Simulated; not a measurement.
A self-consistent single point of NiCl2 (I4_1/amd, 6 atoms in the cell) with the unnamed code

Level of theory: PBE (plane waves, PAW; the unnamed code).

Input:

Input for the unnamed code:
```yaml
crystal:
  lattice:
    - [-2.319116, 2.319116, 5.829344]
    - [2.319116, -2.319116, 5.829344]
    - [2.319116, 2.319116, -5.829344]
  atoms:
    - { symbol: Ni, position: [0.500000, 0.500000, 0.000000], spin: 2.0 }
    - { symbol: Ni, position: [0.250000, 0.750000, 0.500000], spin: 2.0 }
    - { symbol: Cl, position: [0.291900, 0.291900, 0.000000] }
    - { symbol: Cl, position: [0.041900, 0.541900, 0.500000] }
    - { symbol: Cl, position: [0.458100, 0.958100, 0.500000] }
    - { symbol: Cl, position: [0.708100, 0.708100, 0.000000] }
kpoints:
  mp_grid: { grid: [8, 8, 8] }
hamiltonian:
  xc: pbe
  pseudopotentials: { kind: paw }
magnetization:
  spin_polarized: true
scf:
  occupations: { method: methfessel_paxton, width: 0.0037 Ry }
output:
  forces: true
  eigenvalues: true
  stress: true
```

Output (repeated stretches shortened):

```
WARN basis.ecutwfc = 420 eV, the default
WARN dft: RAYON_NUM_THREADS=1 ignored (pool sized by the plan → 1); use --threads N
basis.fft_grid_basis auto: the FFT boxes are laid along the combinations [[1, 0, 1], [0, 1, 1], [0, 0, 1]] of the cell's own vectors, 4.638, 4.638 and 6.689 Å …
Pseudopotentials: kind: paw
Pseudopotential: Ni, paw, valence charge 18
Pseudopotential: Cl, paw, valence charge 7
Crystal: 6 atoms, lattice volume = 125.408 Å³
Basis set: ecut = 420 eV, 2403 PW (Γ), FFT grids on a1+a3, a2+a3, a3, exchange–correlation on 64×64×90 points (8 copies of the dense FFT grid, shifted against one another)
Bands: 41, of which v1, the nominal top of the filled ones, is band 32 counted from 1 (31 counted from 0)
Symmetry: 16 space group operations
Space group: I41/amd (ITA 141), of the structure as read, at distance tolerance 5.0e-5 Å
Magnetic group: BNS 141.551 (UNI 1211), of the structure as read, at distance tolerance 5.0e-5 Å
k-points: 59 of 512
Initial density: superposition of atomic densities (chi_scale 0.1, normalization cell, long waves kept (reshape's long-wave potential 0.02 eV rms))
Starting moments: Σ|m| = 4 μB on 2 of 6 sites
Initial wavefunctions: pseudopotential atomic-orbital guess
Eigensolver: davidson
Functional: x = pbe(κ = 0.804, μ = 0.2195149727645171), c = pbe(β = 0.06672455060314922)
SCF iter   1: F=—  HF=-16002.777183 eV  |F-HF|=—  |Δ(HF+E_count)|=         —  Δρ=2.27e-1 (↑3.23e-2 ↓2.27e-1)  dr2=6.33e1  dr2_m=1.35e1  M=0.303 μB ∫|m|=0.346 μB  β_m=0.30  ethr=3.10e-3  ⟨swp⟩=7.1  Hψ=20028  notcnv=0  defer=12
Mixer restart at iter 1: flushing history
all-band conjugate gradients solve this SCF's bands
preconditioner: auto → Kerker (q_TF=auto, 2.439 Å⁻¹)
spin=Collinear: Kerker preconditioning applied to the charge; magnetization (m = ρ↑ − ρ↓) channel mixes plain (no charge-response kernel on spin).
SCF iter   2: F=—  HF=-16001.079095 eV  |F-HF|=—  |Δ(HF+E_count)|=    1.70e0  Δρ=7.18e-2 (↑5.23e-2 ↓7.18e-2)  dr2=3.84e0  dr2_m=3.83e0  M=1.011 μB ∫|m|=1.019 μB  β_m=0.35  ethr=3.10e-3  ⟨swp⟩=3.2  Hψ=12323  notcnv=0  defer=447
   [... lines left out ...]
SCF iter  15: F=—  HF=-16000.177396 eV  |F-HF|=—  |Δ(HF+E_count)|=   5.49e-7  S|Δr|=    0.00e0  Δρ=3.87e-5 (↑7.27e-6 ↓3.87e-5)  dr2=2.26e-6  dr2_m=4.11e-7  M=3.799 μB ∫|m|=3.828 μB  β_m=0.96  ethr=2.53e-9  ⟨swp⟩=2.5  Hψ=7594  notcnv=0  defer=458
SCF iter  16: F=—  HF=-16000.177397 eV  |F-HF|=—  |Δ(HF+E_count)|=   1.35e-6  S|Δr|=    0.00e0  Δρ=8.40e-5 (↑2.42e-5 ↓8.40e-5)  dr2=8.71e-6  dr2_m=1.21e-6  M=3.798 μB ∫|m|=3.827 μB  β_m=0.64  ethr=2.53e-9  ⟨swp⟩=2.0  Hψ=8194  notcnv=0  defer=458  recentre
SCF iter  17: F=—  HF=-16000.177396 eV  |F-HF|=—  |Δ(HF+E_count)|=   1.40e-6  S|Δr|=    0.00e0  Δρ=5.97e-6 (↑4.01e-6 ↓5.97e-6)  dr2=2.88e-7  dr2_m=4.93e-9  M=3.799 μB ∫|m|=3.828 μB  β_m=0.82  ethr=2.53e-9  ⟨swp⟩=2.0  Hψ=8190  notcnv=0  defer=458
SCF iter  18: F=-16000.177396 eV  HF=-16000.177396 eV  |F-HF|=5.49e-8  |Δ(HF+E_count)|=   1.14e-7  S|Δr|=    0.00e0  Δρ=8.73e-6 (↑1.65e-6 ↓8.73e-6)  dr2=7.56e-8  dr2_m=2.05e-8  M=3.799 μB ∫|m|=3.828 μB  ethr=1.56e-10  ⟨swp⟩=11.6  Hψ=23796  notcnv=0
SCF 1 converged in 18 iterations: F = -16000.177396 eV  dr2 = 7.56e-8
WARN: an SCF from antiferromagnetic starting moments (-2.00, 2.00, 0.00, 0.00, 0.00, 0.00 Bohr magnetons, atom by atom) was not made, by what the run has read …
Stability not checked (fill_not_monotonic)
SCF converged after 18 iterations
Magnetization: 3.7985 μB (33.8993 up, 30.1007 down)
Absolute magnetization: 3.8273 μB (∫|ρ↑−ρ↓|, with the PAW one-centre terms)
Spin contamination: 0.0115 ħ² per cell (⟨S²⟩ above its minimum at these occupations)
Per-site moments (μB) at R_I (Å): [(1.4495297074155675, 0.9776276386937871), (1.4495297074155675, 0.9776276386937871), (0.17858253947759062, 0.9776276386937871), (0.17858253947758979, 0.9776276386937871), (0.17858253947758992, 0.9776276386937871), [...]
Free energy (F): -16000.177396 eV
Harris-Foulkes:  -16000.177396 eV  (|F-HF|=5.49e-8)
Internal energy: -16000.177281 eV  (E = F + TS)
E sigma→0 (E₀):  -16000.177367 eV
Entropy (-TS):   -0.000115 eV (-0.019 meV/atom)
Fermi energy:    5.132857 eV
--- Per-component energies (eV) ---
  E_band       = -1082.803247
  E_kinetic    = 1198.936848
  E_local      = -12052.134512  (includes V_loc(G=0)·N_el)
  E_nonlocal   = 1399.600169
  E_hartree    = 5060.024195
  E_xc         = -592.157153
  E_vxc        = -698.916441  (∫ρ·V_xc dr)
  E_paw        = -5904.559310  (= ΣΔE_a)
  E_vpaw       = -1050.311552  (= ΣTr[D̂ρ^β])
   [... lines left out ...]
--- Stress (GPa, compression-positive) ---
        3.118499       0.000000      -0.000000
       -0.000000       3.118499      -0.000000
        0.000000       0.000000      -1.152634
  P = ⅓ Tr σ = 1.6948 GPa (16.948 kbar)
  The stress holds the Pulay correction. Without it, at fixed plane waves, as pw.x and ABINIT print it: P = 1.6714 GPa
--- Band table (eV; the first three rows and the last of 118) ---
  k-point 0 ↑: bands = ["-99.2298", "-99.2298", "-59.6785", "-59.6778", "-59.5755", "-59.5755", "-59.5753", "-59.5753", "-10.8862", "-9.9479", "-9.6884", "-9.3160", "-0.1983", "-0.1983", "0.1655", "0.2324", "0.7511", "1.2399", "1.2399", "1.9574", [...]
  k-point 1 ↑: bands = ["-99.2298", "-99.2298", "-59.6785", "-59.6778", "-59.5755", "-59.5755", "-59.5754", "-59.5754", "-10.7994", "-9.9549", "-9.6710", "-9.3794", "-0.6270", "-0.1953", "0.2018", "0.2189", "0.9833", "1.0216", "1.1122", "2.1336", [...]
  k-point 2 ↑: bands = ["-99.2298", "-99.2298", "-59.6784", "-59.6779", "-59.5755", "-59.5755", "-59.5754", "-59.5754", "-10.5600", "-9.9629", "-9.6527", "-9.5368", "-1.1819", "-0.1816", "0.0522", "0.3101", "0.5222", "0.8367", "1.1586", "1.5657", [...]
  k-point 58 ↓: bands = ["-97.4129", "-97.4129", "-57.8419", "-57.8419", "-57.8355", "-57.8355", "-57.8353", "-57.8353", "-10.2846", "-10.2846", "-9.1615", "-9.1615", "-0.0366", "-0.0366", "0.9439", "0.9439", "1.9950", "1.9950", "2.0827", "2.0827", [...]
```

The run converged in 18 iterations.

The starting cell was generated: these elements placed on a structure prototype, without a prior relaxation; it need not be a known phase or ordering of this composition. The magnetic order is the one reached from the typed start; others were not searched systematically. The program warned that, by what it read of turns of the moments, another magnetic order lies lower. The unnamed code's pressure includes its estimate of the finite-basis (Pulay) stress.

Cost on one core of a shared machine: roughly 60 s.
